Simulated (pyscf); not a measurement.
Single points on ωB97X-D3(BJ)/def2-SVP structures (PySCF, gas phase). MP2 and CC: frozen core, UHF for open shells. ΔMP2 is the change of the MP2 total energy from the triple- to the quadruple-zeta basis. Singlets are restricted, triplets unrestricted.

Singlet (Å):
```xyz
6

C      0.7242    -0.3084     1.3979
C      0.9508    -0.0397    -0.0164
H     -0.0948    -1.0685     1.4340
H      0.1599    -0.2204    -0.7680
H      1.6596    -0.9155    -0.0785
H      1.5604     0.8466    -0.2527
```

Triplet (Å):
```xyz
6

C      0.6823     1.1383     0.2140
C      0.1673    -0.1503    -0.2727
H      0.4497     1.7732     1.0744
H     -0.9191    -0.1088    -0.4875
H      0.6711    -0.4496    -1.2079
H      0.3294    -0.9664     0.4594
```

Question: For these two minima of :HC–CH₃ (SMILES [CH]C), which spin state lies lower at CCSD(T)/def2-TZVPP + ΔMP2(QZVPP), and by how much (electronic energies)?

Answer: The triplet, by 0.13 eV. Zero-point energy shifts E(triplet) − E(singlet) by +0.01 eV. :HC–CH₃ [triplet] lies 3.17 eV over its isomer H₂C=CH₂, and others may lie lower still (electronic energy, ωB97M-D3(BJ)). 

E(triplet) − E(singlet) by level (eV):

```tsv
level	gap
ωB97X-D3(BJ)/def2-TZVP	-0.11
PBE/def2-TZVP	-0.30
r²SCAN/def2-TZVP	-0.57
B3LYP-D3(BJ)/def2-TZVP	-0.20
PBE0-D3(BJ)/def2-TZVP	-0.41
M06-2X/def2-TZVP	-0.28
ωB97M-D3(BJ)/def2-TZVP	-0.06
HF/def2-TZVP	-1.03
MP2/def2-QZVPP	-0.26
CCSD/def2-TZVPP	-0.25
CCSD(T)/def2-TZVPP	-0.18
CCSD(T)/def2-TZVPP + ΔMP2(QZVPP)	-0.13
```

The triplet is the lowest one reached from the SCF start used. A restricted singlet here is unstable towards spin polarisation, as is usual where a triplet lies low; its energy is less safe. The CCSD(T) − MP2 part came from the unnamed code, without density fitting, on the same reference.
